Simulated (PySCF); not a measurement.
Gas-phase reaction: 2 Sb + 6 CH3CHO (ethanal) → 2 Sb(CH3)3 + C3H6 (propylene) + 3 CO2

Computed with PySCF and rigid-rotor harmonic-oscillator thermochemistry at 1 bar. † marks an energy on the PBE0/def2-TZVP geometry and frequencies; other levels use their own. Open shells (unrestricted): Sb (multiplicity 4); the rest are closed-shell singlets. Sb: scalar-relativistic def2 core potential, no spin-orbit coupling.

| level | ΔH°(298 K), kJ |
|---|---|
| BLYP/def2-TZVP† | -647 |
| HF/def2-TZVP† | (withheld) |
| M06-2X/def2-TZVP† | (withheld) |
| PBE0/def2-SVP† | (withheld) |
| PBE0/def2-TZVP | (withheld) |
| r2SCAN/def2-TZVP† | -678 |
| ωB97M-V/def2-TZVP† | -643 |
| ωB97X-V/def2-TZVP† | -685 |

### Question
Fill in the missing entries.

### Answer

- HF/def2-TZVP†, ΔH°(298 K), kJ: -298
- M06-2X/def2-TZVP†, ΔH°(298 K), kJ: -525
- PBE0/def2-SVP†, ΔH°(298 K), kJ: -583
- PBE0/def2-TZVP, ΔH°(298 K), kJ: -636
